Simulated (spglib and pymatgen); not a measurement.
Tb3(GaNi3)2 structure problem

An unreduced description of a crystal follows.

```
Tb3(GaNi3)2
1.0
    8.92730     0.00000    -8.92730
    4.46365     4.46365    -4.46365
    0.00000     0.00000     8.92730
Ga Ni Tb
4 12 6
Cartesian
  3.58168   0.99749  -2.98471
  8.04533   0.99749  -2.98471
  8.04533   0.99749  -7.44836
  3.58168   0.99749   1.47894
 10.27715   1.78095  -8.23182
  5.81350   0.21403   2.26240
  7.26187   1.78095  -5.21653
  8.82879   3.22932  -3.76817
 11.72552   3.22932  -6.66490
  2.79822   0.21403  -0.75288
  4.36514   1.78095   3.71077
  8.82879   0.21403  -0.75288
  5.81350   0.21403  -3.76817
 11.72552   3.22932  -3.76817
  8.82879   3.22932  -6.66490
 10.27715   1.78095  -2.20125
  5.81350   3.22932  -3.33680
  8.39742   3.22932  -0.75288
  5.81350   0.64540  -0.75288
  1.34985   1.34958   3.71077
  3.22958   3.22932  -0.75288
  5.81350   3.22932   1.83103
```

Question: Reduce this cell to its standard setting and name the space group.

Answer: Cubic, point group m-3m, Pearson symbol cI44; the primitive cell holds 22 atoms. Sites, in one of the equivalent choices of origin:

Space group Im-3m (No. 229); a = b = c = 8.9273 Å, α = β = γ = 90.00°

```tsv
atom	site	symmetry	x	y	z
Tb	12e	4m.m	0.0000	0.0000	0.2894
Ga	8c	.-3m	0.2500	0.2500	0.2500
Ni	24h	m.m2	0.0000	0.3378	0.3378
```

Coordinates from mp-1192010 of the Materials Project (computed, not measured). Analysis: spglib and pymatgen, 0.01 Å.
